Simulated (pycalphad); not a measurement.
Computed with pycalphad from the COST 507 light-alloy database (1999), at 1 atm. The data set is of 1999 and partly superseded. Not assessed as a whole: an extrapolation from subsystems, which can miss ternary compounds. Diffusion is slow at the low end, where real alloys seldom reach equilibrium.

Molar enthalpy of Al-0.28Cu-3.19Zn (at.%) in equilibrium (SER reference):

```tsv
T (°C)	H (kJ/mol)	phases
827	34.25	liquid
787	32.99	liquid
747	31.72	liquid
707	30.45	liquid
667	29.18	liquid
647	28.55	liquid
627	18.50	fcc + liquid
607	16.74	fcc
587	16.10	fcc
547	14.83	fcc
507	13.60	fcc
467	12.39	fcc
427	11.21	fcc
387	10.05	fcc
347	8.91	fcc
307	7.77	fcc + ALCU_THETA
267	6.63	fcc + ALCU_THETA
227	5.52	fcc + ALCU_THETA
187	4.43	fcc + ALCU_THETA
147	3.38	fcc + ALCU_THETA
107	2.18	fcc + hcp (Zn) + ALCU_THETA
```

Cooling from 647 °C to 607 °C, across the freezing range, releases 11.8 kJ/mol, or 417 J/g. The slope is 32 J/(mol K) in the liquid and 32 J/(mol K) just below the solidus, where it includes any heat of precipitation. Liquidus 646 °C, solidus 616 °C. Changes were sought between steps of 20 K, so a narrower field can be missed.

Database names, with the compositions (at.%) that they take in these runs: ALCU_THETA: Al 67 Cu 33.
